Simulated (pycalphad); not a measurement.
# Phase fractions of Al-26.65Mn-1.102Fe (wt.%)

All values are pycalphad results on the COST 507 light-alloy database (1999) (1 atm), not direct measurements. The data set is of 1999 and partly superseded. Amounts are mole fractions of atoms. Kinetics are ignored, which matters at the lower temperatures.

| T (°C) | LIQUID | AL11MN4 | AL4MN | AL6MN |
|---|---|---|---|---|
| 952 | 1.000 | - | - | - |
| 902 | 0.463 | - | 0.537 | - |
| 852 | 0.327 | - | 0.673 | - |
| 802 | 0.276 | - | 0.724 | - |
| 752 | 0.248 | - | 0.752 | - |
| 702 | - | - | 0.276 | 0.725 |
| 652 | - | - | 0.275 | 0.724 |
| 602 | - | - | 0.276 | 0.725 |
| 552 | - | - | 0.275 | 0.724 |
| 502 | - | - | 0.276 | 0.725 |
| 452 | - | - | 0.276 | 0.725 |
| 402 | - | - | 0.276 | 0.725 |
| 352 | - | - | 0.275 | 0.724 |
| 302 | - | - | 0.275 | 0.724 |
| 252 | - | - | 0.276 | 0.725 |

Database names, with the compositions (at.%) that they take in these runs: AL11MN4: Al 73 Mn 27; AL4MN: Al 80 Mn 19 Fe 0; AL6MN: Al 86 Mn 14 Fe 1.
